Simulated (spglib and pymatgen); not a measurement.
CeMnGe: tetragonal, a = 4.0580 Å, b = 4.0580 Å, c = 7.2269 Å, α = 90.00°, β = 90.00°, γ = 90.00°.

**Question.** Give the spacings of the planes (3 -2 2) and (1 -2 1) and the angle between them.

**Answer.** d(3 -2 2) = 1.075 Å, d(1 -2 1) = 1.760 Å, angle between normals 28.8°; both lie in the zone [2 -1 -4].

**Question.** Give the spacings of the planes (-1 1 1) and (112) and the angle between them.

**Answer.** d(-1 1 1) = 2.667 Å, d(112) = 2.247 Å, angle between normals 76.7°; both lie in the zone [1 3 -2].

**Question.** Compute d for (-2 1 3) and (3 -1 0) and their interplanar angle.

**Answer.** d(-2 1 3) = 1.449 Å, d(3 -1 0) = 1.283 Å, angle between normals 142.2°; both lie in the zone [3 9 -1].

Coordinates from mp-21399 of the Materials Project (computed, not measured). Analysis: spglib and pymatgen, 0.01 Å.
